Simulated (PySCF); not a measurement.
Gas-phase reaction: WO₃ + H₂O ⇌ WO₂(OH)₂

Energies from PySCF, thermal terms from the rigid-rotor harmonic-oscillator model, ideal gas at 1 bar. † marks an energy on the PBE0/def2-TZVP geometry and frequencies; other levels use their own. All species are closed-shell singlets. W: scalar-relativistic def2 core potential, no spin-orbit coupling.

LDA/def2-TZVP† gives ΔH°(298 K) = -371 kJ.

Task: What do r2SCAN/def2-TZVP†, PBE0/def2-TZVP, PBE/def2-SVP give?

Result: r2SCAN/def2-TZVP†: -352 kJ; PBE0/def2-TZVP: -350 kJ; PBE/def2-SVP: -335 kJ. For scale, ΔH°(298 K) is -371 kJ at this level, -367 kJ at ωB97M-V/def2-TZVP†, and runs from -399 to -308 kJ over the 18 levels computed.
